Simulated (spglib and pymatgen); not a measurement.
**Hf2P2O9: a form to analyse**

```cif
data_Hf8O36P8
_chemical_formula_sum 'Hf8 P8 O36'
_space_group_name_H-M_alt 'C2/m'
_space_group_IT_number 12
_space_group_name_Hall '-C 2y'
_cell_length_a 13.61670
_cell_length_b 6.56619
_cell_length_c 10.00977
_cell_angle_alpha 90.000
_cell_angle_beta 131.676
_cell_angle_gamma 90.000
loop_
_atom_site_label
_atom_site_type_symbol
_atom_site_symmetry_multiplicity
_atom_site_Wyckoff_symbol
_atom_site_fract_x
_atom_site_fract_y
_atom_site_fract_z
_atom_site_occupancy
Hf1 Hf 4 i 0.31600 0.00000 0.36490 1
Hf2 Hf 4 i 0.05740 0.00000 0.90330 1
P1 P 4 i 0.40790 0.00000 0.16320 1
P2 P 4 i 0.16990 0.00000 0.54340 1
O1 O 4 i 0.48490 0.00000 0.36680 1
O2 O 4 i 0.27350 0.00000 0.52550 1
O3 O 4 i 0.26660 0.00000 0.09520 1
O4 O 8 j 0.31520 0.30970 0.35710 1
O5 O 8 j 0.43090 0.18960 0.10290 1
O6 O 4 i 0.11460 0.00000 0.15690 1
O7 O 4 i 0.03250 0.00000 0.35650 1
```

Task: Which lines does a powder of this crystal give with Cu Kα1 radiation (λ = 1.54056 Å)?

Result: Simulated powder pattern, Cu Kα1, λ = 1.54056 Å (kinematic, ideal powder, no thermal factors, no anomalous dispersion; the 30 strongest lines at most, above 1 %, up to 2θ = 90°):

| 2θ (°) | I/Imax (%) | hkl |
|---|---|---|
| 16.05 | 11 | (110) |
| 16.15 | 100 | (-1 1 1) |
| 26.16 | 41 | (-4 0 2) |
| 26.95 | 45 | (201) |
| 27.14 | 46 | (020) |
| 27.43 | 28 | (-2 0 3) |
| 29.63 | 16 | (310) |
| 33.43 | 14 | (112) |
| 36.30 | 19 | (-5 1 3) |
| 38.05 | 16 | (-4 2 2) |
| 38.62 | 20 | (221) |
| 38.87 | 25 | (-3 1 4) |
| 38.97 | 11 | (-2 2 3) |
| 42.24 | 14 | (-1 3 1) |
| 46.35 | 11 | (-6 0 1) |
| 48.67 | 7.4 | (004) |
| 49.53 | 6.1 | (330) |
| 51.98 | 9.4 | (-7 1 2) |
| 52.09 | 6.8 | (132) |
| 54.15 | 9.1 | (-5 3 3) |
| 54.54 | 8.7 | (-6 2 1) |
| 55.56 | 6.8 | (402)+(331) |
| 55.97 | 7.3 | (040) |
| 56.05 | 12 | (-3 3 4) |
| 56.62 | 7.3 | (024)+(-4 0 6) |
| 57.72 | 9.3 | (-1 1 5)+(-2 4 1) |
| 58.82 | 8.8 | (-7 1 6) |
| 63.19 | 6.4 | (241) |
| 71.71 | 6.3 | (-1 3 5) |
| 72.69 | 6.0 | (-7 3 6) |

Structure: Materials Project mp-555344, relaxed with DFT. Analysis: spglib and pymatgen, 0.01 Å.
